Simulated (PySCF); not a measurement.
Gas-phase reaction: CH₃CCl₃ + HCl → 2 CH₂Cl₂

Method: PySCF energies (xtb for GFN2) plus ideal-gas RRHO corrections (1 bar). † marks an energy on the PBE0/def2-TZVP geometry and frequencies; other levels use their own. MP2 freezes the core. All species are closed-shell singlets. B3LYP is the form with VWN-RPA correlation. MP2 isn't extrapolated to the basis-set limit; its ΔH°(298 K) is 78.7 kJ in def2-SVP and 57.0 kJ in def2-TZVPP. The harmonic model lacks anharmonicity and excited electronic states, which grow with temperature; levels with a mode under 35 cm⁻¹ are left out. Internal rotation in CH₃CCl₃ is treated as a harmonic vibration of one conformer, which makes the entropy rough.

| level | ΔE electronic, kJ | ΔH°(298 K), kJ | ΔS°(298 K), J/K | ΔG°(1400 K), kJ |
|---|---|---|---|---|
| B3LYP/def2-TZVP† | 17 | 26 | 34 | -7 |
| BLYP/def2-TZVP† | 14 | 23 | 34 | -9 |
| GFN2-xTB | 59 | 66 | 30 | 36 |
| HF/def2-TZVP† | 9 | 19 | 34 | -14 |
| MP2/def2-TZVPP† | 48 | 57 | 34 | 24 |
| PBE/def2-TZVP† | 24 | 33 | 34 | 0 |
| PBE0/def2-SVP† | 43 | 53 | 34 | 20 |
| r2SCAN/def2-TZVP† | 33 | 43 | 34 | 10 |
| ωB97M-V/def2-TZVP† | 35 | 44 | 34 | 11 |
| ωB97X-V/def2-TZVP† | 31 | 40 | 34 | 8 |
ΔH° is lowest at HF/def2-TZVP† and highest at GFN2-xTB. No reference value is set beside these.
